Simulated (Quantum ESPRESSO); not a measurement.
Output of a Quantum ESPRESSO run (abridged):

```
     G-vector sticks info
     --------------------
     sticks:   dense  smooth     PW     G-vecs:    dense   smooth      PW
     Sum        2537    2021    609                57899    41419    6881

     bravais-lattice index     =            0
     lattice parameter (alat)  =       6.3387  a.u.
     unit-cell volume          =    1210.5609 (a.u.)^3
     number of atoms/cell      =           10
     number of atomic types    =            2
     number of electrons       =        96.00
     number of Kohn-Sham states=           58
     kinetic-energy cutoff     =      40.0000  Ry
     charge density cutoff     =     200.0000  Ry
     scf convergence threshold =      1.0E-10
     mixing beta               =       0.7000
     number of iterations used =            8  plain     mixing
     Exchange-correlation= SLA  PW   PSX  PSC
                           (   1   4  10   8   0   0   0)

     crystal axes: (cart. coord. in units of alat)
               a(1) = (   1.000000   0.000000   0.000000 )
               a(2) = (   0.000000   3.956975   0.000000 )
               a(3) = (   0.000000   0.000000   1.201194 )

     reciprocal axes: (cart. coord. in units 2 pi/alat)
               b(1) = (  1.000000  0.000000  0.000000 )
               b(2) = (  0.000000  0.252718  0.000000 )
               b(3) = (  0.000000  0.000000  0.832505 )

     ./sb_pbesol_v1.4.uspp.F.UPF
     Pseudo is Ultrasoft + core correction, Zval = 15.0
     Using radial grid of  891 points,  6 beta functions with:
     Q(r) pseudized with  8 coefficients,  rinner =    1.350   1.350   1.350
                                                       1.350   1.350

     ./o_pbesol_v1.2.uspp.F.UPF
     Pseudo is Ultrasoft + core correction, Zval =  6.0
     Using radial grid of  737 points,  5 beta functions with:
     Q(r) pseudized with  8 coefficients,  rinner =    0.900   0.900   0.900
                                                       0.900   0.900

     atomic species   valence    mass     pseudopotential
     Sb               15.00   121.76000     Sb( 1.00)
     O                 6.00    15.99900     O ( 1.00)

     No symmetry found

   Cartesian axes

     site n.     atom                  positions (alat units)
         1        Sb     tau(   1) = (   0.5223720   1.4531278   0.7820808  )
         2        Sb     tau(   2) = (   0.4919190   2.5287919   0.7949264  )
         3        Sb     tau(   3) = (   0.0092600   0.5431937   0.3942380  )
         4        Sb     tau(   4) = (   0.0080560   3.3925480   0.4165778  )
         5        O      tau(   5) = (  -0.0414380   2.6549125   0.4586292  )
         6        O      tau(   6) = (   0.0243990   1.2894475   0.4866951  )
         7        O      tau(   7) = (   0.5271280   3.2422067   0.7430324  )
         8        O      tau(   8) = (   0.4992330   0.7089831   0.7345195  )
         9        O      tau(   9) = (  -0.0066120   0.0258786   0.6765967  )
        10        O      tau(  10) = (   0.4656830   1.9672971   0.5186757  )

     number of k points=    10  Gaussian smearing, width (Ry)=  0.0037
                       cart. coord. in units 2pi/alat
        k(    1) = (   0.0000000   0.0000000   0.0000000), wk =   0.1250000
        k(    2) = (   0.0000000   0.0000000   0.2081262), wk =   0.2500000
        k(    3) = (   0.0000000   0.0000000  -0.4162524), wk =   0.1250000
        k(    4) = (   0.2500000   0.0000000   0.0000000), wk =   0.2500000
        k(    5) = (   0.2500000   0.0000000   0.2081262), wk =   0.2500000
        k(    6) = (   0.2500000   0.0000000  -0.4162524), wk =   0.2500000
        k(    7) = (  -0.5000000   0.0000000   0.0000000), wk =   0.1250000
        k(    8) = (  -0.5000000   0.0000000   0.2081262), wk =   0.2500000
        k(    9) = (  -0.5000000   0.0000000  -0.4162524), wk =   0.1250000
        k(   10) = (  -0.2500000   0.0000000   0.2081262), wk =   0.2500000

     Dense  grid:    57899 G-vectors     FFT dimensions: (  30, 120,  36)

     Smooth grid:    41419 G-vectors     FFT dimensions: (  25, 108,  32)

     Initial potential from superposition of free atoms

     starting charge      91.9999, renormalised to      96.0000

     Self-consistent Calculation

     iteration #  1     ecut=    40.00 Ry     beta= 0.70
     Davidson diagonalization with overlap
     ethr =  1.00E-02,  avg # of iterations =  2.9

     total energy              =    -930.26568879 Ry
     estimated scf accuracy    <       3.21006669 Ry

     iteration #  2     ecut=    40.00 Ry     beta= 0.70
     Davidson diagonalization with overlap
     ethr =  3.34E-03,  avg # of iterations =  2.2

     total energy              =    -929.49467318 Ry
     estimated scf accuracy    <       8.27568064 Ry

     iteration #  3     ecut=    40.00 Ry     beta= 0.70
     Davidson diagonalization with overlap
     ethr =  3.34E-03,  avg # of iterations =  4.8

     total energy              =    -928.48451883 Ry
     estimated scf accuracy    <      38.98533309 Ry

   [... 15 blocks of this kind left out ...]

     iteration # 19     ecut=    40.00 Ry     beta= 0.70
     Davidson diagonalization with overlap
     ethr =  4.07E-13,  avg # of iterations =  2.1

     total energy              =    -931.68137476 Ry
     estimated scf accuracy    <          2.2E-10 Ry

     iteration # 20     ecut=    40.00 Ry     beta= 0.70
     Davidson diagonalization with overlap
     ethr =  2.29E-13,  avg # of iterations =  2.1

     End of self-consistent calculation

          k = 0.0000 0.0000 0.0000 (  5185 PWs)   bands (ev):

   -22.5076 -22.4531 -22.3817 -22.3712 -22.3351 -22.2514 -22.1966 -22.1210
   -22.1074 -22.0497 -21.4702 -21.3921 -21.3702 -21.3075 -21.3016 -21.2874
   -21.2058 -21.1765 -21.0985 -21.0807 -12.7571 -11.7427 -11.5975 -10.7955
    -9.9297  -9.5425  -1.9133  -0.8944  -0.4822   0.4696   1.4333   1.6271
     2.5362   2.6327   2.6569   2.9128   3.4263   3.7164   4.1498   4.3926
     4.6330   4.9638   5.1701   5.3599   5.5724   5.8869   5.9641   6.3987
     9.1396   9.4637  10.3286  10.6375  10.8497  11.0558  12.9299  13.3006
    13.4430  13.9575

          k = 0.0000 0.0000 0.2081 (  5185 PWs)   bands (ev):

   -22.5071 -22.4538 -22.3813 -22.3702 -22.3343 -22.2510 -22.1972 -22.1207
   -22.1064 -22.0488 -21.4699 -21.3926 -21.3706 -21.3065 -21.3008 -21.2867
   -21.2062 -21.1767 -21.0960 -21.0809 -12.7030 -11.7021 -11.5572 -10.7606
    -9.9072  -9.5302  -2.1661  -0.9849  -0.8825   0.1281   1.3207   1.6857
     2.3400   2.5676   2.6419   2.7260   3.6582   3.7821   3.9862   4.2734
     4.6843   5.1788   5.3171   5.8349   5.8957   5.9810   6.2418   6.8580
     8.8780   9.3088   9.9529  10.2428  10.4346  11.4739  12.0082  12.8536
    13.6801  13.7913

   [... 8 blocks of this kind left out ...]

     the Fermi energy is     7.7212 ev

!    total energy              =    -931.68137476 Ry
     estimated scf accuracy    <          1.7E-11 Ry
     smearing contrib. (-TS)   =      -0.00000000 Ry
     internal energy E=F+TS    =    -931.68137476 Ry

     The total energy is F=E-TS. E is the sum of the following terms:
     one-electron contribution =    -468.74769751 Ry
     hartree contribution      =     287.73508492 Ry
     xc contribution           =    -217.43316264 Ry
     ewald contribution        =    -533.23559952 Ry

     convergence has been achieved in  20 iterations

     Forces acting on atoms (cartesian axes, Ry/au):

     atom    1 type  1   force =    -0.00061566   -0.02608665    0.04858069
     atom    2 type  1   force =    -0.03621767   -0.08056408   -0.00732474
     atom    3 type  1   force =    -0.00701930    0.02282113    0.02297864
     atom    4 type  1   force =     0.01466638    0.08195850    0.00969360
     atom    5 type  2   force =     0.05461948    0.02521887   -0.00935395
     atom    6 type  2   force =    -0.01119354   -0.01538791   -0.03132532
     atom    7 type  2   force =    -0.03645024    0.00134066    0.00716280
     atom    8 type  2   force =     0.01459493   -0.00650181   -0.02474519
     atom    9 type  2   force =     0.00207755   -0.08725714   -0.02208436
     atom   10 type  2   force =     0.00553806    0.08445842    0.00641784

     Total force =     0.204038     Total SCF correction =     0.000016

          total   stress  (Ry/bohr**3)                   (kbar)     P=      -16.76
   0.00001544  -0.00003622  -0.00009642            2.27       -5.33      -14.18
  -0.00003622  -0.00029427  -0.00025676           -5.33      -43.29      -37.77
  -0.00009642  -0.00025676  -0.00006296          -14.18      -37.77       -9.26

   JOB DONE.
```

**Question.** Reconstruct the input of this run.

**Answer.** Other spellings and defaults could give the same log, and not every line can be read from it. The input that was run (DFT, PBEsol, plane waves, GBRV 1.5 ultrasoft (PBESOL) pseudopotentials):

```fortran
&CONTROL
  calculation = 'scf'
  prefix = 'pwscf'
  outdir = './tmp'
  pseudo_dir = './'
  tprnfor = .true.
  tstress = .true.
/
&SYSTEM
  ibrav = 0
  nat = 10
  ntyp = 2
  ecutwfc = 40
  ecutrho = 200
  occupations = 'smearing'
  smearing = 'gauss'
  degauss = 0.0036749
/
&ELECTRONS
  conv_thr = 1.0d-10
  mixing_beta = 0.7
/
ATOMIC_SPECIES
Sb   121.7600  sb_pbesol_v1.4.uspp.F.UPF
O     15.9990  o_pbesol_v1.2.uspp.F.UPF
ATOMIC_POSITIONS {angstrom}
Sb    1.75220285    4.87425565    2.62334920
Sb    1.65005374    8.48237709    2.66643736
Sb    0.03106100    1.82204558    1.32240030
Sb    0.02702240   11.37969171    1.39733518
O    -0.13899631    8.90542615    1.53838906
O     0.08184205    4.32521966    1.63253109
O     1.76815599   10.87539887    2.49236829
O     1.67458724    2.37815606    2.46381342
O    -0.02217876    0.08680516    2.26952185
O     1.56204980    6.59894407    1.73980424
K_POINTS {automatic}
4 1 4  0 0 0
CELL_PARAMETERS {angstrom}
   3.35432000     0.00000000     0.00000000
   0.00000000    13.27296000     0.00000000
   0.00000000     0.00000000     4.02919000
```

The starting cell comes from a database of computed structures (which also holds hypothetical and non-ambient phases and stackings), without a prior relaxation at this level. Its atoms were displaced at random from the sites of space group no. 59. Forces in this geometry exceed 1 eV/Å.
